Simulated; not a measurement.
# Sc on V(100): change of the work function, part 2 of 5

Aim: the work function of V(100) at several coverages of Sc (hollow site), and the dipole that each adsorbate carries.

Plane-wave DFT, PBE-D3(BJ), built-in PAW (the session's first sound run).

So far, work function, upper face (eV): step 2 (the clean slab) 3.71.

## (3) The covered slab, k-mesh 4×4×1, coverage 0.111 ML

System of this step: ScV45 (Sc/V(100)). The cell holds 46 atoms: 45 V and 1 Sc. Its edges and angles: a = 9.060 Å, b = 9.060 Å, c = 26.339 Å, α = 90.0°, β = 90.0°, γ = 90.0°. Vacuum lies along c.

The clean slab as it ended is repeated in the plane and the adsorbate is set on one face; the cell's size fixes the coverage, and the k-mesh shrinks with it to keep the sampling density about even. Adsorbate and upper layers relax, since the dipole depends on the height.

File input.yaml:

```yaml
crystal:
  lattice:
    - [9.06, 0.0, 0.0]
    - [0.0, 9.06, 0.0]
    - [0.0, 0.0, 26.3386068317]
  atoms:
    - { symbol: V, position: [0.0, 0.0, 0.3417037225] }
    - { symbol: V, position: [0.1666666667, 0.1666666667, 0.3990340138] }
    - { symbol: V, position: [0.0, 0.0, 0.453435152] }
    - { symbol: V, position: [0.1666666667, 0.1666666667, 0.5104778669] }
    - { symbol: V, position: [0.0, 0.0, 0.5582613262] }
    - { symbol: V, position: [0.0, 0.3333333333, 0.3417037225] }
    - { symbol: V, position: [0.1666666667, 0.5, 0.3990340138] }
    - { symbol: V, position: [0.0, 0.3333333333, 0.453435152] }
    - { symbol: V, position: [0.1666666667, 0.5, 0.5104778669] }
    - { symbol: V, position: [0.0, 0.3333333333, 0.5582613262] }
    - { symbol: V, position: [0.0, 0.6666666667, 0.3417037225] }
    - { symbol: V, position: [0.1666666667, 0.8333333333, 0.3990340138] }
    - { symbol: V, position: [0.0, 0.6666666667, 0.453435152] }
    - { symbol: V, position: [0.1666666667, 0.8333333333, 0.5104778669] }
    - { symbol: V, position: [0.0, 0.6666666667, 0.5582613262] }
    - { symbol: V, position: [0.3333333333, 0.0, 0.3417037225] }
    - { symbol: V, position: [0.5, 0.1666666667, 0.3990340138] }
    - { symbol: V, position: [0.3333333333, 0.0, 0.453435152] }
    - { symbol: V, position: [0.5, 0.1666666667, 0.5104778669] }
    - { symbol: V, position: [0.3333333333, 0.0, 0.5582613262] }
    - { symbol: V, position: [0.3333333333, 0.3333333333, 0.3417037225] }
    - { symbol: V, position: [0.5, 0.5, 0.3990340138] }
    - { symbol: V, position: [0.3333333333, 0.3333333333, 0.453435152] }
    - { symbol: V, position: [0.5, 0.5, 0.5104778669] }
    - { symbol: V, position: [0.3333333333, 0.3333333333, 0.5582613262] }
    - { symbol: V, position: [0.3333333333, 0.6666666667, 0.3417037225] }
    - { symbol: V, position: [0.5, 0.8333333333, 0.3990340138] }
    - { symbol: V, position: [0.3333333333, 0.6666666667, 0.453435152] }
    - { symbol: V, position: [0.5, 0.8333333333, 0.5104778669] }
    - { symbol: V, position: [0.3333333333, 0.6666666667, 0.5582613262] }
    - { symbol: V, position: [0.6666666667, 0.0, 0.3417037225] }
    - { symbol: V, position: [0.8333333333, 0.1666666667, 0.3990340138] }
    - { symbol: V, position: [0.6666666667, 0.0, 0.453435152] }
    - { symbol: V, position: [0.8333333333, 0.1666666667, 0.5104778669] }
    - { symbol: V, position: [0.6666666667, 0.0, 0.5582613262] }
    - { symbol: V, position: [0.6666666667, 0.3333333333, 0.3417037225] }
    - { symbol: V, position: [0.8333333333, 0.5, 0.3990340138] }
    - { symbol: V, position: [0.6666666667, 0.3333333333, 0.453435152] }
    - { symbol: V, position: [0.8333333333, 0.5, 0.5104778669] }
    - { symbol: V, position: [0.6666666667, 0.3333333333, 0.5582613262] }
    - { symbol: V, position: [0.6666666667, 0.6666666667, 0.3417037225] }
    - { symbol: V, position: [0.8333333333, 0.8333333333, 0.3990340138] }
    - { symbol: V, position: [0.6666666667, 0.6666666667, 0.453435152] }
    - { symbol: V, position: [0.8333333333, 0.8333333333, 0.5104778669] }
    - { symbol: V, position: [0.6666666667, 0.6666666667, 0.5582613262] }
    - { symbol: Sc, position: [0.1666666667, 0.1666666667, 0.6582962775] }
kpoints:
  mp_grid: { grid: [4, 4, 1] }
hamiltonian:
  xc: pbe
  dispersion: d3bj
scf:
  occupations: { method: fermi_dirac, width: 0.1 }
  convergence: { dr2_threshold: 1.0e-08 }
efield:
  axis: 3
  dipole_correction: true
  ramp_position: 0.97
  ramp_width: 0.06
relax:
  f_tol: 0.02
  max_steps: 60
  constraints:
    - { sites: [0, 1, 5, 6, 10, 11, 15, 16, 20, 21, 25, 26, 30, 31, 35, 36, 40, 41] }
output:
  bader: true
  write_potential: true
  write_density: true
  volumetric_format: npy
```

On the command line:

```
dft run input.yaml --threads 4 --pin off --max-ram 12288MiB --backend cpu --events-out ev --progress --plain --runs-dir out
```

Numbers of over 12 decimals in the logs are rounded to 6 here.

Log:

```text
[...]
Crystal: 46 atoms, lattice volume = 2161.968 Å³
Basis set: ecut = 420 eV, 42261 PW (Γ), exchange–correlation on 128×128×360 points (8 copies of the dense FFT grid, shifted against one another)
Bands: 358, of which v1, the nominal top of the filled ones, is band 298 counted from 1 (297 counted from 0)
Symmetry: 8 space group operations
[...]
k-points: 6 of 16
[...]
SCF iter   1: F=—  HF=-133189.945491 eV  |F-HF|=—  |Δ(HF+E_count)|=         —  Δρ=1.99e-2  dr2=8.00e1  ethr=1.77e-3  p=0.451 e·Å  D=3.77e-2 V/Å  ΔV_dip=-0.99 eV  dr2_dipole=2.56e1  V_vac-E_F(+/−)=2.89/3.89 eV  ⟨swp⟩=9.8  Hψ=9687  notcnv=0
[...]
SCF iter  12: F=-133189.144356 eV  HF=-133189.144356 eV  |F-HF|=1.95e-9  |Δ(HF+E_count)|=   1.02e-7  Δρ=4.02e-7  dr2=9.61e-9  ethr=1.68e-12  p=0.335 e·Å  D=2.81e-2 V/Å  ΔV_dip=-0.74 eV  dr2_dipole=1.47e-9  V_vac-E_F(+/−)=3.10/3.84 eV  ⟨swp⟩=11.8  Hψ=14460  notcnv=0
SCF 1 converged in 12 iterations: F = -133189.144356 eV  dr2 = 9.61e-9
[...]
relax step   1: F+E_penalty+E_count = -133189.14435561 eV  Δ(F+E_penalty+E_count) = +0.000e0 eV  max|allowed force component| = 2.092e0 eV/Å  Δτ_max = 0.0000 Å  (12 SCF iters, accepted)
[...]
SCF iter   1: F=—  HF=-133189.658157 eV  |F-HF|=—  |Δ(HF+E_count)|=         —  Δρ=4.42e-3  dr2=2.29e0  ethr=3.43e-4  p=0.335 e·Å  D=2.81e-2 V/Å  ΔV_dip=-0.74 eV  dr2_dipole=4.44e-1  V_vac-E_F(+/−)=3.11/3.84 eV  ⟨swp⟩=1.3  Hψ=6288  notcnv=0
[...]
eigensolver tolerance schedule calibrated: the retry pair's looser diagonalisation under-reported the residual by θ = 0.11 (0.11/decade); ethr = c·dr2/N_el runs at the constant in force after the calibration composes with the one it found (an armed cap, an earlier calibration), c = 8.0e-2
[...]
SCF iter   2: F=—  HF=-133189.601405 eV  |F-HF|=—  |Δ(HF+E_count)|=   5.68e-2  Δρ=1.93e-3  dr2=2.24e-1  ethr=3.08e-4  p=0.337 e·Å  D=2.82e-2 V/Å  ΔV_dip=-0.74 eV  dr2_dipole=1.44e-2  V_vac-E_F(+/−)=3.09/3.84 eV  ⟨swp⟩=2.0  Hψ=3006  notcnv=0
[...]
SCF iter  11: F=-133189.595383 eV  HF=-133189.595383 eV  |F-HF|=1.52e-8  |Δ(HF+E_count)|=   1.17e-8  Δρ=3.34e-7  dr2=3.80e-9  ethr=1.34e-12  p=0.324 e·Å  D=2.71e-2 V/Å  ΔV_dip=-0.71 eV  dr2_dipole=4.10e-11  V_vac-E_F(+/−)=3.12/3.84 eV  ⟨swp⟩=11.2  Hψ=13421  notcnv=0
SCF 2 converged in 11 iterations: F = -133189.595383 eV  dr2 = 3.80e-9
[...]
relax step   2: F+E_penalty+E_count = -133189.59538320 eV  Δ(F+E_penalty+E_count) = -4.510e-1 eV  max|allowed force component| = 2.052e0 eV/Å  Δτ_max = 0.1949 Å  (11 SCF iters, accepted)
[...]
SCF iter  11: F=-133190.013703 eV  HF=-133190.013703 eV  |F-HF|=2.69e-8  |Δ(HF+E_count)|=   1.51e-8  Δρ=3.56e-7  dr2=6.34e-9  ethr=1.00e-12  p=0.301 e·Å  D=2.52e-2 V/Å  ΔV_dip=-0.66 eV  dr2_dipole=1.63e-11  V_vac-E_F(+/−)=3.17/3.84 eV  ⟨swp⟩=11.3  Hψ=13966  notcnv=0
SCF 3 converged in 11 iterations: F = -133190.013703 eV  dr2 = 6.34e-9
[...]
relax step   3: F+E_penalty+E_count = -133190.01370269 eV  Δ(F+E_penalty+E_count) = -4.183e-1 eV  max|allowed force component| = 1.772e0 eV/Å  Δτ_max = 0.1945 Å  (11 SCF iters, accepted)
[...]
relax step   4: F+E_penalty+E_count = -133190.33324476 eV  Δ(F+E_penalty+E_count) = -3.195e-1 eV  max|allowed force component| = 1.245e0 eV/Å  Δτ_max = 0.1966 Å  (11 SCF iters, accepted)
[...]
relax step   5: F+E_penalty+E_count = -133190.53023366 eV  Δ(F+E_penalty+E_count) = -1.970e-1 eV  max|allowed force component| = 8.401e-1 eV/Å  Δτ_max = 0.2000 Å  (11 SCF iters, accepted)
[...]
relax step   6: F+E_penalty+E_count = -133190.64540704 eV  Δ(F+E_penalty+E_count) = -1.152e-1 eV  max|allowed force component| = 1.755e-1 eV/Å  Δτ_max = 0.1983 Å  (10 SCF iters, accepted)
[...]
relax step   7: F+E_penalty+E_count = -133190.65272957 eV  Δ(F+E_penalty+E_count) = -7.323e-3 eV  max|allowed force component| = 1.531e-1 eV/Å  Δτ_max = 0.0498 Å  (10 SCF iters, accepted)
[...]
relax step   8: F+E_penalty+E_count = -133190.65692627 eV  Δ(F+E_penalty+E_count) = -4.197e-3 eV  max|allowed force component| = 6.731e-2 eV/Å  Δτ_max = 0.0304 Å  (8 SCF iters, accepted)
[...]
relax step   9: F+E_penalty+E_count = -133190.65992549 eV  Δ(F+E_penalty+E_count) = -2.999e-3 eV  max|allowed force component| = 2.418e-2 eV/Å  Δτ_max = 0.0171 Å  (9 SCF iters, accepted)
SCF iter   1: F=—  HF=-133190.661115 eV  |F-HF|=—  |Δ(HF+E_count)|=         —  Δρ=6.62e-4  dr2=4.64e-2  ethr=3.24e-5  p=0.203 e·Å  D=1.70e-2 V/Å  ΔV_dip=-0.45 eV  dr2_dipole=7.26e-5  V_vac-E_F(+/−)=3.39/3.83 eV  ⟨swp⟩=2.0  Hψ=2991  notcnv=0
[...]
SCF iter   8: F=-133190.660422 eV  HF=-133190.660422 eV  |F-HF|=1.96e-8  |Δ(HF+E_count)|=   8.43e-8  Δρ=3.35e-7  dr2=5.34e-9  ethr=1.68e-12  p=0.203 e·Å  D=1.70e-2 V/Å  ΔV_dip=-0.45 eV  dr2_dipole=3.99e-10  V_vac-E_F(+/−)=3.39/3.83 eV  ⟨swp⟩=11.0  Hψ=14631  notcnv=0
SCF 10 converged in 8 iterations: F = -133190.660422 eV  dr2 = 5.34e-9
relax step  10: F+E_penalty+E_count = -133190.66042216 eV  Δ(F+E_penalty+E_count) = -4.967e-4 eV  max|allowed force component| = 5.992e-3 eV/Å  Δτ_max = 0.0049 Å  (8 SCF iters, accepted)
NSCF: frozen V_eff on 6 k-points
[...]
SCF converged after 8 iterations
Free energy (F): -133190.660422 eV
[...]
Internal energy: -133188.577975 eV  (E = F + TS)
E sigma→0 (E₀):  -133189.619199 eV
Entropy (-TS):   -2.082447 eV (-45.271 meV/atom)
Fermi energy:    2.358644 eV
Dipole field:    D = 0.017011 V/Å  (p = 0.203249 e·Å, saw-weighted, corrected)
Work function:   Φ+ = 3.3864 eV   Φ− = 3.8344 eV
[...]
--- Forces (eV/Å), atoms counted from 1 ---
  atom   1  V     -0.01582987    -0.01582987     1.35303358
  atom   2  V     -0.00000000     0.00000000    -1.12144585
  atom   3  V     -0.00324463    -0.00324463    -0.00205283
  atom   4  V     -0.00000000     0.00000000    -0.00583726
  atom   5  V     -0.00165755    -0.00165755     0.00100945
  atom   6  V     -0.01582987     0.01582987     1.35303358
  atom   7  V      0.00000000    -0.01341229    -1.37989288
  atom   8  V     -0.00324463     0.00324463    -0.00205283
  atom   9  V      0.00000000     0.00495785     0.00099276
  atom  10  V     -0.00165755     0.00165755     0.00100945
  atom  11  V     -0.00878646     0.00000000     1.32669673
  atom  12  V      0.00000000     0.01341229    -1.37989288
  atom  13  V     -0.00235053     0.00000000     0.00180997
  atom  14  V      0.00000000    -0.00495785     0.00099276
  atom  15  V      0.00000964     0.00000000    -0.00052343
  atom  16  V      0.01582987    -0.01582987     1.35303358
  atom  17  V     -0.01341229     0.00000000    -1.37989288
  atom  18  V      0.00324463    -0.00324463    -0.00205283
  atom  19  V      0.00495785     0.00000000     0.00099276
  atom  20  V      0.00165755    -0.00165755     0.00100945
  atom  21  V      0.01582987     0.01582987     1.35303358
  atom  22  V     -0.01832653    -0.01832653    -1.36021169
  atom  23  V      0.00324463     0.00324463    -0.00205283
  atom  24  V      0.00343680     0.00343680     0.00147908
  atom  25  V      0.00165755     0.00165755     0.00100945
  atom  26  V      0.00878646     0.00000000     1.32669673
  atom  27  V     -0.01832653     0.01832653    -1.36021169
  atom  28  V      0.00235053     0.00000000     0.00180997
  atom  29  V      0.00343680    -0.00343680     0.00147908
  atom  30  V     -0.00000964     0.00000000    -0.00052343
  atom  31  V      0.00000000    -0.00878646     1.32669673
  atom  32  V      0.01341229     0.00000000    -1.37989288
  atom  33  V      0.00000000    -0.00235053     0.00180997
  atom  34  V     -0.00495785     0.00000000     0.00099276
  atom  35  V      0.00000000     0.00000964    -0.00052343
  atom  36  V      0.00000000     0.00878646     1.32669673
  atom  37  V      0.01832653    -0.01832653    -1.36021169
  atom  38  V      0.00000000     0.00235053     0.00180997
  atom  39  V     -0.00343680     0.00343680     0.00147908
  atom  40  V      0.00000000    -0.00000964    -0.00052343
  atom  41  V      0.00000000     0.00000000     1.35196018
  atom  42  V      0.01832653     0.01832653    -1.36021169
  atom  43  V     -0.00000000     0.00000000     0.00088863
  atom  44  V     -0.00343680    -0.00343680     0.00147908
  atom  45  V      0.00000000     0.00000000    -0.00086180
  atom  46  Sc    -0.00000000     0.00000000     0.00599199
  max |Σ_I F_I| component: 5.88e-5 eV/Å
--- Band table (eV; the first three rows and the last of 6) ---
  k-point 0: bands = [... 294 lower, 2.3046, 2.3046, 2.3493, 2.3763, 2.4415, 2.4610, 2.4778, 2.4778, ... 56 higher]
  k-point 1: bands = [... 294 lower, 2.2466, 2.2516, 2.2707, 2.3024, 2.3301, 2.4068, 2.4127, 2.4445, ... 56 higher]
  k-point 2: bands = [... 294 lower, 2.1137, 2.1231, 2.1320, 2.2098, 2.2975, 2.4317, 2.4691, 2.4753, ... 56 higher]
  k-point 5: bands = [... 294 lower, 2.3453, 2.3818, 2.3938, 2.3938, 2.4258, 2.4867, 2.4867, 2.5262, ... 56 higher]
--- Relaxed structure (10 steps of the walk, 10 accepted, 0 SCFs on fresh bases) ---
  F+E_penalty+E_count = -133190.66042216 eV   max|allowed force component| = 5.992e-3 eV/Å
  atoms:
    - { symbol: V, position: [1.666665959832375e-11, 1.666665959832375e-11, 0.341704] }
    - { symbol: V, position: [0.166667, 0.166667, 0.3990340138] }
    - { symbol: V, position: [1.711797318131707e-6, 1.7117973181317309e-6, 0.453041] }
    - { symbol: V, position: [0.166667, 0.166667, 0.513605] }
    - { symbol: V, position: [-0.00807926, -0.00807926, 0.557664] }
    - { symbol: V, position: [1.666665959832375e-11, 0.333333, 0.341704] }
    - { symbol: V, position: [0.166667, 0.500000, 0.3990340138] }
    - { symbol: V, position: [1.711797318131659e-6, 0.333332, 0.453041] }
    - { symbol: V, position: [0.166667, 0.501962, 0.510025] }
    - { symbol: V, position: [-0.00807926, 0.341413, 0.557664] }
    - { symbol: V, position: [1.666665959832375e-11, 0.666667, 0.341704] }
    - { symbol: V, position: [0.166667, 0.833333, 0.3990340138] }
    - { symbol: V, position: [0.000713267, 0.666667, 0.453223] }
    - { symbol: V, position: [0.166667, 0.831371, 0.510025] }
    - { symbol: V, position: [0.000950067, 0.666667, 0.559142] }
    - { symbol: V, position: [0.333333, 1.666665959832375e-11, 0.341704] }
    - { symbol: V, position: [0.500000, 0.166667, 0.3990340138] }
    - { symbol: V, position: [0.333332, 1.711797318131683e-6, 0.453041] }
    - { symbol: V, position: [0.501962, 0.166667, 0.510025] }
    - { symbol: V, position: [0.341413, -0.00807926, 0.557664] }
    - { symbol: V, position: [0.333333, 0.333333, 0.341704] }
    - { symbol: V, position: [0.500000, 0.500000, 0.3990340138] }
    - { symbol: V, position: [0.333332, 0.333332, 0.453041] }
    - { symbol: V, position: [0.501038, 0.501038, 0.509908] }
    - { symbol: V, position: [0.341413, 0.341413, 0.557664] }
    - { symbol: V, position: [0.333333, 0.666667, 0.341704] }
    - { symbol: V, position: [0.500000, 0.833333, 0.3990340138] }
    - { symbol: V, position: [0.332620, 0.666667, 0.453223] }
    - { symbol: V, position: [0.501038, 0.832295, 0.509908] }
    - { symbol: V, position: [0.332383, 0.666667, 0.559142] }
    - { symbol: V, position: [0.666667, 1.666665959832375e-11, 0.341704] }
    - { symbol: V, position: [0.833333, 0.166667, 0.3990340138] }
    - { symbol: V, position: [0.666667, 0.000713267, 0.453223] }
    - { symbol: V, position: [0.831371, 0.166667, 0.510025] }
    - { symbol: V, position: [0.666667, 0.000950067, 0.559142] }
    - { symbol: V, position: [0.666667, 0.333333, 0.341704] }
    - { symbol: V, position: [0.833333, 0.500000, 0.3990340138] }
    - { symbol: V, position: [0.666667, 0.332620, 0.453223] }
    - { symbol: V, position: [0.832295, 0.501038, 0.509908] }
    - { symbol: V, position: [0.666667, 0.332383, 0.559142] }
    - { symbol: V, position: [0.666667, 0.666667, 0.341704] }
    - { symbol: V, position: [0.833333, 0.833333, 0.3990340138] }
    - { symbol: V, position: [0.666667, 0.666667, 0.453512] }
    - { symbol: V, position: [0.832295, 0.832295, 0.509908] }
    - { symbol: V, position: [0.666667, 0.666667, 0.558704] }
    - { symbol: Sc, position: [0.166667, 0.166667, 0.620456] }
--- Bader charges: 46 sites ---
  site symbol  charge [e]  shift [e]
     0      V     -0.0812     0.0002
     1      V     -0.0162     0.0008
     2      V      0.1481     0.0015
     3      V     -0.0222     0.0008
     4      V     -0.2474     0.0001
     5      V     -0.0812     0.0002
     6      V      0.0090     0.0006
     7      V      0.1481     0.0015
     8      V      0.0346     0.0010
     9      V     -0.2474     0.0001
    10      V     -0.0846     0.0002
    11      V      0.0090     0.0006
    12      V      0.1507     0.0013
    13      V      0.0346     0.0010
    14      V     -0.1018     0.0001
    15      V     -0.0812     0.0002
    16      V      0.0090     0.0006
    17      V      0.1481     0.0015
    18      V      0.0346     0.0010
    19      V     -0.2474     0.0001
    20      V     -0.0812     0.0002
    21      V      0.0095     0.0006
    22      V      0.1481     0.0015
    23      V      0.0113     0.0011
    24      V     -0.2474     0.0001
    25      V     -0.0846     0.0002
    26      V      0.0095     0.0006
    27      V      0.1507     0.0013
    28      V      0.0113     0.0011
    29      V     -0.1018     0.0001
    30      V     -0.0846     0.0002
    31      V      0.0090     0.0006
    32      V      0.1507     0.0013
    33      V      0.0346     0.0010
    34      V     -0.1018     0.0001
    35      V     -0.0846     0.0002
    36      V      0.0095     0.0006
    37      V      0.1507     0.0013
    38      V      0.0113     0.0011
    39      V     -0.1018     0.0001
    40      V     -0.0828     0.0003
    41      V      0.0095     0.0006
    42      V      0.1431     0.0015
    43      V      0.0113     0.0011
    44      V     -0.0909     0.0000
    45     Sc      0.6765     0.0002
  estimated error of the sums over rays = 8.9e-4 e
```

The job ended after 43 min (4 threads of Arm Neoverse V1, shared host; peak memory 8 GiB; 2.8 h of CPU time).

Relaxation path:

| step | energy less that of the first step (eV) | largest force component (eV/Å) |
| --- | --- | --- |
| 1 | 0.0000 | 2.0920 |
| 2 | -0.4510 | 2.0519 |
| 3 | -0.8693 | 1.7720 |
| 4 | -1.1889 | 1.2446 |
| 5 | -1.3859 | 0.8401 |
| 6 | -1.5011 | 0.1755 |
| 7 | -1.5084 | 0.1531 |
| 8 | -1.5126 | 0.0673 |
| 9 | -1.5156 | 0.0242 |
| 10 | -1.5161 | 0.0060 |

Forces are held to the 8 operations that the run works with; a distortion that breaks them can't arise in this run.

The atoms that moved most (Å):

| atom | dx | dy | dz | length |
| --- | --- | --- | --- | --- |
| Sc46 | 0.000 | 0.000 | -0.997 | 0.997 |
| V25 | 0.073 | 0.073 | -0.016 | 0.105 |
| V20 | 0.073 | -0.073 | -0.016 | 0.105 |
| V10 | -0.073 | 0.073 | -0.016 | 0.105 |
| V5 | -0.073 | -0.073 | -0.016 | 0.105 |
| V4 | 0.000 | 0.000 | 0.082 | 0.082 |
| V40 | 0.000 | -0.009 | 0.023 | 0.025 |
| V30 | -0.009 | 0.000 | 0.023 | 0.025 |

This step gave:

- energy at zero smearing: -133189.6192 eV
- work function, upper face: 3.386 eV
- work function, lower face: 3.834 eV
- dipole along the normal: 0.2032 e·Å
- step between the vacuum levels: -0.4480 eV

Running mean over 1.51 Å of the planar mean; the ramp of the sawtooth is left out. Table of electron's electrostatic potential energy less the Fermi level by z:

z (Å), electron's electrostatic potential energy less the Fermi level (eV) and a bar from the least value:
```
      3.5       3.83 ##############################
      4.0       3.83 ##############################
      4.5       3.83 ##############################
      5.0       3.82 ##############################
      5.5       3.80 ##############################
      6.0       3.75 ##############################
      6.5       3.59 #############################
      7.0       3.14 ############################
      7.5       1.85 ##########################
      8.0      -1.26 ###################
      8.5      -4.92 ##########
      9.0      -7.40 #####
      9.5      -7.88 ####
     10.0      -7.85 ####
     10.5      -8.05 ###
     11.0      -8.39 ###
     11.5      -8.41 ###
     12.0      -8.12 ###
     12.5      -7.91 ####
     13.0      -8.03 ###
     13.5      -8.93 #
     14.0      -9.54 
     14.5      -9.14 #
     15.0      -6.65 ######
     15.5      -3.33 ##############
     16.0      -0.32 #####################
     16.5       1.41 #########################
     17.0       2.28 ###########################
     17.5       2.91 ############################
     18.0       3.22 #############################
     18.5       3.32 #############################
     19.0       3.36 #############################
     19.5       3.38 #############################
     20.0       3.38 #############################
     20.5       3.39 #############################
     21.0       3.39 #############################
     21.5       3.39 #############################
     22.0       3.39 #############################
     22.5       3.39 #############################
     23.0       3.39 #############################
```

The relaxation took 10 steps and lowered the energy by 1.5 eV; the largest force on the free atoms ends at 0.0060 eV/Å.

The covered face has 3.39 eV, -0.33 eV against the clean one; the bare back face has moved by +0.01 eV, a measure of how thin the slab is.

[end of part 2 of 5]

[Logs are printed without paths, hosts, clocks, repeated set-up lines and the standing remarks that a program may print on its own settings, such as how far it seeks lower states.]

[Hosts, paths, dates, database ids (printed as entryN), source tags and the programs' standing remarks are cut or masked in the printed files.]

[Maps of the electrostatic potential energy from the program leave out the sawtooth potential of an applied field or a dipole correction, so their vacuum need not be flat; planar profiles and work functions include it.]
